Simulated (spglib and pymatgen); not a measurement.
## Nb$_{4}$Co$_{2}$N structure problem

```yaml
crystal:
  lattice:
    - [0.00000, 5.81989, 5.81989]
    - [5.81989, 0.00000, 5.81989]
    - [5.81989, 5.81989, 0.00000]
  atoms:
    - { symbol: Nb, position: [0.12500, 0.62500, 0.62500] }
    - { symbol: Nb, position: [0.62500, 0.62500, 0.12500] }
    - { symbol: Nb, position: [0.62500, 0.12500, 0.62500] }
    - { symbol: Nb, position: [0.62500, 0.62500, 0.62500] }
    - { symbol: Nb, position: [0.81400, 0.81400, 0.18600] }
    - { symbol: Nb, position: [0.06400, 0.06400, 0.43600] }
    - { symbol: Nb, position: [0.18600, 0.18600, 0.81400] }
    - { symbol: Nb, position: [0.43600, 0.43600, 0.06400] }
    - { symbol: Nb, position: [0.18600, 0.81400, 0.81400] }
    - { symbol: Nb, position: [0.43600, 0.06400, 0.06400] }
    - { symbol: Nb, position: [0.81400, 0.18600, 0.18600] }
    - { symbol: Nb, position: [0.06400, 0.43600, 0.43600] }
    - { symbol: Nb, position: [0.81400, 0.18600, 0.81400] }
    - { symbol: Nb, position: [0.06400, 0.43600, 0.06400] }
    - { symbol: Nb, position: [0.18600, 0.81400, 0.18600] }
    - { symbol: Nb, position: [0.43600, 0.06400, 0.43600] }
    - { symbol: Co, position: [0.73631, 0.42123, 0.42123] }
    - { symbol: Co, position: [0.82877, 0.82877, 0.51369] }
    - { symbol: Co, position: [0.42123, 0.73631, 0.42123] }
    - { symbol: Co, position: [0.82877, 0.82877, 0.82877] }
    - { symbol: Co, position: [0.42123, 0.42123, 0.42123] }
    - { symbol: Co, position: [0.82877, 0.51369, 0.82877] }
    - { symbol: Co, position: [0.42123, 0.42123, 0.73631] }
    - { symbol: Co, position: [0.51369, 0.82877, 0.82877] }
    - { symbol: N, position: [0.62500, 0.12500, 0.12500] }
    - { symbol: N, position: [0.12500, 0.12500, 0.62500] }
    - { symbol: N, position: [0.12500, 0.62500, 0.12500] }
    - { symbol: N, position: [0.12500, 0.12500, 0.12500] }
```

Task: Write the same structure as an XYZ file.

Result: 
```xyz
28
Lattice="0.0000 5.8199 5.8199 5.8199 0.0000 5.8199 5.8199 5.8199 0.0000" Properties=species:S:1:pos:R:3 pbc="T T T"
Nb     7.2749     4.3649     4.3649
Nb     4.3649     4.3649     7.2749
Nb     4.3649     7.2749     4.3649
Nb     7.2749     7.2749     7.2749
Nb     5.8199     5.8199     9.4748
Nb     2.9099     2.9099     0.7449
Nb     5.8199     5.8199     2.1650
Nb     2.9099     2.9099     5.0749
Nb     9.4748     5.8199     5.8199
Nb     0.7449     2.9099     2.9099
Nb     2.1650     5.8199     5.8199
Nb     5.0749     2.9099     2.9099
Nb     5.8199     9.4748     5.8199
Nb     2.9099     0.7449     2.9099
Nb     5.8199     2.1650     5.8199
Nb     2.9099     5.0749     2.9099
Co     4.9030     6.7368     6.7368
Co     7.8130     7.8130     9.6467
Co     6.7368     4.9030     6.7368
Co     9.6467     9.6467     9.6467
Co     4.9030     4.9030     4.9030
Co     7.8130     9.6467     7.8130
Co     6.7368     6.7368     4.9030
Co     9.6467     7.8130     7.8130
N      1.4550     4.3649     4.3649
N      4.3649     4.3649     1.4550
N      4.3649     1.4550     4.3649
N      1.4550     1.4550     1.4550
```

The structure is the DFT-relaxed one (GGA, GGA+U or r2SCAN) of Materials Project entry mp-1193905. (spglib and pymatgen; tolerance 0.01 Å.)
